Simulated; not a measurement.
Molecule: SiCl₃ (charge -1, singlet). It need not be the lowest isomer of its formula. Whether it binds its extra electron was not tested at this geometry. 
Geometry from a B3LYP-D3(BJ)/def2-TZVP optimisation:
SMILES: Cl[Si-](Cl)Cl
```xyz
4

Si     0.0278     0.0250     0.8566
Cl     1.7242    -0.8743    -0.2661
Cl    -1.6233    -1.0724    -0.1515
Cl    -0.1238     1.9262    -0.2878
```
Charge -1, spin multiplicity 1.

Basis-set convergence of Hartree-Fock and CCSD(T) correlation energies (hartree) with the program. Cores are frozen in the correlated levels unless marked. Spin-orbit coupling is left out. No relativistic terms.

```json
[
 {"basis": "aug-cc-pV(D+d)Z", "functions": "128", "E(HF)": "-1667.65459", "E(corr, CCSD(T))": "-0.61765"},
 {"basis": "aug-cc-pV(T+d)Z", "functions": "220", "E(HF)": "-1667.70299", "E(corr, CCSD(T))": "-0.79072"},
 {"basis": "aug-cc-pV(Q+d)Z", "functions": "356", "E(HF)": "-1667.71436", "E(corr, CCSD(T))": "-0.85096"}
]
```

Extrapolating the two largest sets (X = 3 and 4) as X^-3: E(corr) = (64·(-0.85096) - 27·(-0.79072))/37 = -0.8949 Eh, an estimate of the basis-set limit. The largest set recovers 95.1 % of it, the smallest 69.0 %.
